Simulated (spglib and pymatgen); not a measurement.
```cif
data_Al4Pr2Zn4
_chemical_formula_sum 'Pr2 Al4 Zn4'
_space_group_name_H-M_alt 'I4/mmm'
_space_group_IT_number 139
_space_group_name_Hall '-I 4 2'
_cell_length_a 4.20188
_cell_length_b 4.20188
_cell_length_c 10.89039
_cell_angle_alpha 90.000
_cell_angle_beta 90.000
_cell_angle_gamma 90.000
loop_
_atom_site_label
_atom_site_type_symbol
_atom_site_symmetry_multiplicity
_atom_site_Wyckoff_symbol
_atom_site_fract_x
_atom_site_fract_y
_atom_site_fract_z
_atom_site_occupancy
Pr1 Pr 2 a 0.00000 0.00000 0.00000 1
Al1 Al 4 d 0.00000 0.50000 0.25000 1
Zn1 Zn 4 e 0.00000 0.00000 0.38777 1
```

**Question.** Do the factor-group analysis of the Γ-point phonons.

**Answer.** Point group 4/mmm, 5 atoms in the primitive cell, 15 modes. Γ = A1g + B1g + 2Eg + 3A2u + 3Eu. Acoustic: A2u + Eu. IR active: 2A2u + 2Eu. Raman active: A1g + B1g + 2Eg. Silent: none. (Labels as in phonopy's character tables, standard setting.)

Structure: Materials Project mp-11846, relaxed with DFT. Analysis: spglib and pymatgen, 0.01 Å.
